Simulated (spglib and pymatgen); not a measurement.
Film: Sr2MgReO6, I4/m (No. 87), a = b = 5.6206 Å, c = 8.0362 Å, α = β = γ = 90.00°.

Substrate: CaF2, Fm-3m (No. 225), a = b = c = 5.5160 Å, α = β = γ = 90.00°; face (110).

Task: How well do low-index faces of Sr2MgReO6 match CaF2 (110)? Give a small common cell within about 3 % in length and 1 % in angle.

Result: Several could match; the one computed here: lattice matching after Zur and McGill, cells up to 250 Å², about 3 % in length and 1 % in angle, strain as put on the film; geometry alone, chemistry at the interface ignored.

```csv
film face,film meshes,substrate meshes,area (Å²),side 1 (Å),side 2 (Å),angle (°),strain 1 (%),strain 2 (%)
(001),5,7,150.6,5.52,27.30,90.0,-1.9,-2.8
(100),1,2,43.0,5.52,7.80,90.0,-1.9,-2.9
(110),4,6,129.1,7.80,16.55,90.0,-1.9,+3.0
(101),4,5,107.6,5.52,19.50,90.0,-1.9,-0.6
```

CaF2: Structure: Materials Project mp-2741, relaxed with DFT.

Structure: Materials Project mp-1078868, relaxed with DFT. (spglib and pymatgen; tolerance 0.01 Å.)
